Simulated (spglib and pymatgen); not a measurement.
Space group Pm-3m (No. 221); a = b = c = 6.362 Å, α = β = γ = 90.00°

```json
[
 {"atom": "Ho", "site": "3c", "symmetry": "4/mm.m", "x": "0.0000", "y": "0.5000", "z": "0.5000"},
 {"atom": "Ga", "site": "1b", "symmetry": "m-3m", "x": "0.5000", "y": "0.5000", "z": "0.5000"},
 {"atom": "Ga", "site": "8g", "symmetry": ".3m", "x": "0.2097", "y": "0.2097", "z": "0.2097"},
 {"atom": "Ru", "site": "3d", "symmetry": "4/mm.m", "x": "0.0000", "y": "0.0000", "z": "0.5000"}
]
```

Do the factor-group analysis of the Γ-point phonons.

Point group m-3m, 15 atoms in the primitive cell, 45 modes. Γ = A1g + Eg + T1g + 2T2g + A2u + Eu + 7T1u + 3T2u. Acoustic: T1u. IR active: 6T1u. Raman active: A1g + Eg + 2T2g. Silent: T1g + A2u + Eu + 3T2u. (Labels as in phonopy's character tables, standard setting.)

Can this crystal be polar, piezoelectric or chiral, and how many independent tensor components has it?


- Point group: m-3m
- Centre of inversion: yes
- Chiral (Sohncke) group: no
- Spontaneous polarisation: forbidden
- Dielectric tensor: 1 independent; non-zero ε11, ε22, ε33
- Piezoelectric tensor: all zero
- Elastic tensor: 3 independent; non-zero C11, C12, C13, C22, C23, C33, C44, C55, C66

(Cartesian frame: a along x, b in the xy plane; Voigt indices.)

The structure is the DFT-relaxed one (GGA, GGA+U or r2SCAN) of Materials Project entry mp-1104547. (spglib and pymatgen; tolerance 0.01 Å.)
